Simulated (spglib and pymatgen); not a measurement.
```cif
data_Pd4Ti2
_chemical_formula_sum 'Ti2 Pd4'
_space_group_name_H-M_alt 'I4/mmm'
_space_group_IT_number 139
_space_group_name_Hall '-I 4 2'
_cell_length_a 3.27480
_cell_length_b 3.27480
_cell_length_c 8.77647
_cell_angle_alpha 90.000
_cell_angle_beta 90.000
_cell_angle_gamma 90.000
loop_
_atom_site_label
_atom_site_type_symbol
_atom_site_symmetry_multiplicity
_atom_site_Wyckoff_symbol
_atom_site_fract_x
_atom_site_fract_y
_atom_site_fract_z
_atom_site_occupancy
Ti1 Ti 2 a 0.00000 0.00000 0.00000 1
Pd1 Pd 4 e 0.00000 0.00000 0.34314 1
```

Question: Do the factor-group analysis of the Γ-point phonons.

Answer: Point group 4/mmm, 3 atoms in the primitive cell, 9 modes. Γ = A1g + Eg + 2A2u + 2Eu. Acoustic: A2u + Eu. IR active: A2u + Eu. Raman active: A1g + Eg. Silent: none. (Labels as in phonopy's character tables, standard setting.)

Structure: Materials Project mp-1018121, relaxed with DFT. By spglib and pymatgen, symprec 0.01 Å.
